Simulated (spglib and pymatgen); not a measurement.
**Dy$_{2}$PdPt: one structure**

Space group Pmc2₁ (No. 26); a = 4.548 Å, b = 5.516 Å, c = 6.968 Å, α = β = γ = 90.00°

| atom | site | symmetry | x | y | z |
|---|---|---|---|---|---|
| Dy | 2a | m.. | 0.0000 | 0.1044 | 0.6839 |
| Dy | 2b | m.. | 0.5000 | 0.3878 | 0.3171 |
| Pd | 2a | m.. | 0.0000 | 0.4083 | 0.0415 |
| Pt | 2b | m.. | 0.5000 | 0.0997 | 0.9575 |

Question: List the strongest reflections for Cu Kα radiation (λ = 1.54184 Å).

Answer: Simulated powder pattern, Cu Kα, λ = 1.54184 Å (kinematic, ideal powder, no thermal factors, no anomalous dispersion; the 30 strongest lines at most, above 1 %, up to 2θ = 90°):

| 2θ (°) | I/Imax (%) | hkl |
|---|---|---|
| 16.07 | 5.5 | (010) |
| 19.52 | 5.2 | (100) |
| 20.54 | 11 | (011) |
| 28.48 | 28 | (111) |
| 32.37 | 73 | (102) |
| 32.46 | 6.8 | (020) |
| 34.99 | 52 | (021) |
| 36.34 | 100 | (112) |
| 39.64 | 52 | (200) |
| 40.38 | 82 | (121) |
| 42.22 | 22 | (013) |
| 46.91 | 12 | (113) |
| 53.89 | 30 | (221) |
| 55.30 | 22 | (014) |
| 55.50 | 8.3 | (131) |
| 59.29 | 16 | (213) |
| 64.66 | 15 | (033) |
| 67.37 | 8.9 | (302) |
| 67.98 | 7.4 | (040) |
| 68.25 | 9.7 | (133) |
| 69.77 | 15 | (312) |
| 70.16 | 22 | (214) |
| 72.42 | 15 | (321) |
| 73.06 | 6.4 | (115) |
| 77.32 | 8.8 | (142) |
| 78.57 | 17 | (233) |
| 79.97 | 8.7 | (125) |
| 81.66 | 9.0 | (240) |
| 85.38 | 5.9 | (400) |
| 86.49 | 7.1 | (106) |

Structure: Materials Project mp-1225328, relaxed with DFT. By spglib and pymatgen, symprec 0.01 Å.
